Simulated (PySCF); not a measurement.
Gas-phase reaction: 4 CH3F + C2F4 = 4 CH2F + 2 CH2F2

Computed with PySCF and rigid-rotor harmonic-oscillator thermochemistry at 1 bar. † marks an energy on the PBE0/def2-TZVP geometry and frequencies. MP2 freezes the core. Open shells (unrestricted): CH2F (multiplicity 2); the rest are closed-shell singlets. CH2F: computed as isolated molecules; such fragments, hydroxides, amides, oligomers or adducts are transient or little studied in the gas. MP2 isn't extrapolated to the basis-set limit.

r2SCAN/def2-TZVP† gives ΔH°(298 K) = 527 kJ.

**Question.** What do ωB97X-V/def2-TZVP†, LDA/def2-TZVP†, MP2/def2-SVP† give?

**Answer.** ωB97X-V/def2-TZVP†: 581 kJ; LDA/def2-TZVP†: 684 kJ; MP2/def2-SVP†: 590 kJ. For scale, ΔH°(298 K) is 527 kJ at this level, 592 kJ at ωB97M-V/def2-TZVP†, and runs from 353 to 817 kJ over the 20 levels computed.
